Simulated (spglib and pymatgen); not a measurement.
Rb2NaInCl6: a form to analyse

```cif
data_Cl24In4Na4Rb8
_chemical_formula_sum 'Rb8 Na4 In4 Cl24'
_space_group_name_H-M_alt 'Fm-3m'
_space_group_IT_number 225
_space_group_name_Hall '-F 4 2 3'
_cell_length_a 10.60671
_cell_length_b 10.60671
_cell_length_c 10.60671
_cell_angle_alpha 90.000
_cell_angle_beta 90.000
_cell_angle_gamma 90.000
loop_
_atom_site_label
_atom_site_type_symbol
_atom_site_symmetry_multiplicity
_atom_site_Wyckoff_symbol
_atom_site_fract_x
_atom_site_fract_y
_atom_site_fract_z
_atom_site_occupancy
Rb1 Rb 8 c 0.25000 0.25000 0.25000 1
Na1 Na 4 b 0.50000 0.50000 0.50000 1
In1 In 4 a 0.00000 0.00000 0.00000 1
Cl1 Cl 24 e 0.00000 0.00000 0.23947 1
```

Q: Treat the ions as point charges Rb +1, Na +1, In +3, Cl -1: what are the Madelung potentials and the lattice sum per formula unit?

A: Ewald energy -74.14 eV per Rb2NaInCl6 (-7154 kJ/mol). Potentials: Rb (8c) -7.31 V, Na (4b) -11.05 V, In (4a) -22.68 V, Cl (24e) 9.10 V (zero of potential: the cell average). This is the point-charge term alone, without repulsion, polarisation or covalency.

The structure is the DFT-relaxed one (GGA, GGA+U or r2SCAN) of Materials Project entry mp-989547. By spglib and pymatgen, symprec 0.01 Å.
